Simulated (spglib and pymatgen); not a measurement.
```yaml
crystal:
  lattice:
    - [4.64546, -8.02831, 0.00000]
    - [4.64546, 8.02831, 0.00000]
    - [-0.01601, 0.00000, 7.34800]
  atoms:
    - { symbol: Na, position: [0.53900, 0.47320, 0.61210] }
    - { symbol: Na, position: [0.47320, 0.53900, 0.11210] }
    - { symbol: Na, position: [0.93430, 0.47150, 0.61150] }
    - { symbol: Na, position: [0.47150, 0.93430, 0.11150] }
    - { symbol: Na, position: [0.13530, 0.85530, 0.77920] }
    - { symbol: Na, position: [0.85530, 0.13530, 0.27920] }
    - { symbol: Na, position: [0.71010, 0.84690, 0.79580] }
    - { symbol: Na, position: [0.84690, 0.71010, 0.29580] }
    - { symbol: Na, position: [0.14810, 0.28990, 0.77030] }
    - { symbol: Na, position: [0.28990, 0.14810, 0.27030] }
    - { symbol: Sr, position: [0.53300, 0.06280, 0.60780] }
    - { symbol: Sr, position: [0.06280, 0.53300, 0.10780] }
    - { symbol: Ta, position: [0.33220, 0.66140, 0.50150] }
    - { symbol: Ta, position: [0.66140, 0.33220, 0.00150] }
    - { symbol: P, position: [0.80840, 0.19460, 0.89700] }
    - { symbol: P, position: [0.19460, 0.80840, 0.39700] }
    - { symbol: P, position: [0.38350, 0.19150, 0.89240] }
    - { symbol: P, position: [0.19150, 0.38350, 0.39240] }
    - { symbol: P, position: [0.80890, 0.61490, 0.90370] }
    - { symbol: P, position: [0.61490, 0.80890, 0.40370] }
    - { symbol: P, position: [0.33460, 0.67080, 0.82590] }
    - { symbol: P, position: [0.67080, 0.33460, 0.32590] }
```

Question: Compute the reciprocal basis b1, b2, b3 (a_i·b_j = 2π δ_ij).

Answer: rows in 1/Å:
```
 0.6763  -0.3913   0.0015
 0.6763   0.3913   0.0015
 0.0000   0.0000   0.8551
```

Zone volume 0.4526 Å⁻³.

Question: How many irreducible k-points remain of a Γ-centred 4×4×5 mesh, with time reversal?

Answer: 27 of 80.

Structure: Materials Project mp-1220774, relaxed with DFT. Worked out with spglib and pymatgen to 0.01 Å.
